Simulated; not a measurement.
Unnamed-code run on a (100) slab of SnO2 (cut from a parent of space group no. 136; 12 atoms in the cell): self-consistent single point.

Method of the run: PBE (plane waves, PAW; the unnamed code).

```
CELL_PARAMETERS angstrom
      4.72578     0.00000     0.00000
      0.00000     3.18043     0.00000
      0.00000     0.00000    22.91289
ATOMIC_POSITIONS crystal
  Sn 0.00000 0.00000 0.44844
  Sn 0.50000 0.50000 0.34531
  O  0.30700 0.00000 0.30551
  O  0.19300 0.50000 0.40863
  O  0.80700 0.50000 0.48824
  O  0.69300 0.00000 0.38512
  Sn 0.00000 0.00000 0.65469
  Sn 0.50000 0.50000 0.55156
  O  0.30700 0.00000 0.51176
  O  0.19300 0.50000 0.61488
  O  0.80700 0.50000 0.69449
  O  0.69300 0.00000 0.59137
```

Reference input (self-consistent single point, DFT, PBE, plane waves, default PAW files): basis.ecutwfc = 420 eV; kpoints.mp_grid.grid = 3 5 1; hamiltonian.xc = pbe; hamiltonian.pseudopotentials = {kind: paw} (the program's default PAW files); scf.occupations.method = fermi_dirac; scf.occupations.width = 0.01 eV. This run's input differs from it in these lines:

Input for the unnamed code:
```diff
@@ -22,3 +22,3 @@
   mp_grid:
-    grid: [3, 5, 1]
+    grid: [4, 6, 1]
 hamiltonian:
```

Output (repeated stretches shortened):

```
SCF iter   1: F=—  HF=-28633.150898 eV  |F-HF|=—  |Δ(HF+E_count)|=         —  Δρ=1.65e-3  dr2=5.45e-3  ethr=1.77e-3  ⟨swp⟩=8.6  Hψ=3705  notcnv=0  defer=9
all-band conjugate gradients solve this SCF's bands
preconditioner: auto → Resta (q_TF=auto, 2.235 Å⁻¹)
SCF iter   2: F=—  HF=-28633.153290 eV  |F-HF|=—  |Δ(HF+E_count)|=   2.39e-3  Δρ=7.82e-4  dr2=1.11e-3  ethr=5.24e-6  ⟨swp⟩=3.2  Hψ=1651  notcnv=0  defer=96
   [... lines left out ...]
SCF iter   5: F=—  HF=-28633.154256 eV  |F-HF|=—  |Δ(HF+E_count)|=   3.64e-5  Δρ=7.31e-5  dr2=1.57e-5  ethr=5.04e-8  ⟨swp⟩=2.5  Hψ=1212  notcnv=0  defer=96
SCF iter   6: F=—  HF=-28633.154259 eV  |F-HF|=—  |Δ(HF+E_count)|=   2.53e-6  Δρ=1.89e-5  dr2=8.07e-7  ethr=1.51e-8  ⟨swp⟩=2.0  Hψ=944  notcnv=0  defer=96
SCF iter   7: F=—  HF=-28633.154260 eV  |F-HF|=—  |Δ(HF+E_count)|=   7.20e-7  Δρ=9.20e-6  dr2=2.08e-7  ethr=7.76e-10  ⟨swp⟩=2.7  Hψ=1295  notcnv=0  defer=96
SCF iter   8: F=-28633.154260 eV  HF=-28633.154260 eV  |F-HF|=7.35e-8  |Δ(HF+E_count)|=   1.99e-7  Δρ=3.15e-6  dr2=2.09e-8  ethr=9.62e-11  ⟨swp⟩=17.8  Hψ=4124  notcnv=0
SCF 1 converged in 8 iterations: F = -28633.154260 eV  dr2 = 2.09e-8
Free energy (F): -28633.154260 eV
Internal energy: -28633.154260 eV  (E = F + TS)
E sigma→0 (E₀):  -28633.154260 eV
Fermi energy:    0.350391 eV
--- Forces (eV/Å), atoms counted from 1 ---
  atom   1  Sn     0.33968161    -0.00000000     0.00641789
  atom   2  Sn    -2.07584982     0.00000000    -0.91680818
  atom   3  O      0.88412246    -0.00000000    -0.35935150
  atom   4  O      0.14671402    -0.00000000    -0.02240256
  atom   5  O     -0.25939801     0.00000000     0.16476034
  atom   6  O      0.96473132    -0.00000000     0.11316158
  atom   7  Sn    -2.07584982     0.00000000     0.91680818
  atom   8  Sn     0.33968161    -0.00000000    -0.00641789
  atom   9  O     -0.25939801     0.00000000    -0.16476034
   [... lines left out ...]
  atom  12  O      0.14671402    -0.00000000     0.02240256
--- Stress (GPa, compression-positive) ---
        3.821742       0.000000      -0.000000
        0.000000       2.258937       0.000000
       -0.000000       0.000000       4.229162
  P = ⅓ Tr σ = 3.4366 GPa (34.366 kbar)
  The stress holds the Pulay correction. Without it, at fixed plane waves, as pw.x and ABINIT print it: P = 3.0845 GPa
```

The run converged in 8 iterations. Against the reference run the free energy stays essentially unchanged (within 1 meV/atom), the largest force moves little (2.266 to 2.269 eV/Å) and the gap on the mesh goes from 1.476 to 1.510 eV.

The starting cell has typed, rounded lattice constants, without a prior relaxation at this level. The slab is cut from that crystal, and its faces are unrelaxed. Its lattice was rescaled by up to half a per cent. Spin polarisation is off, though cut faces can carry moments; a gap of a slab can lie between surface states. Forces in this geometry exceed 1 eV/Å.
